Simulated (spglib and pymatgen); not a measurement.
## RbCeTe2 in R-3m

Space group R-3m, hexagonal axes (No. 166); a = 4.7093 Å, b = 4.7093 Å, c = 25.4590 Å, α = 90.00°, β = 90.00°, γ = 120.00°

```csv
atom,site,symmetry,x,y,z
Rb,3b,-3m,0.0000,0.0000,0.5000
Ce,3a,-3m,0.0000,0.0000,0.0000
Te,6c,3m,0.0000,0.0000,0.2648
```

### Question
How many optical modes are there at Γ, of which symmetry, and which show in IR and Raman spectra?

### Answer
Point group -3m, 4 atoms in the primitive cell, 12 modes. Γ = A1g + Eg + 3A2u + 3Eu. Acoustic: A2u + Eu. IR active: 2A2u + 2Eu. Raman active: A1g + Eg. Silent: none. (Labels as in phonopy's character tables, standard setting.)

Structure: Materials Project mp-4240, relaxed with DFT. By spglib and pymatgen, symprec 0.01 Å.
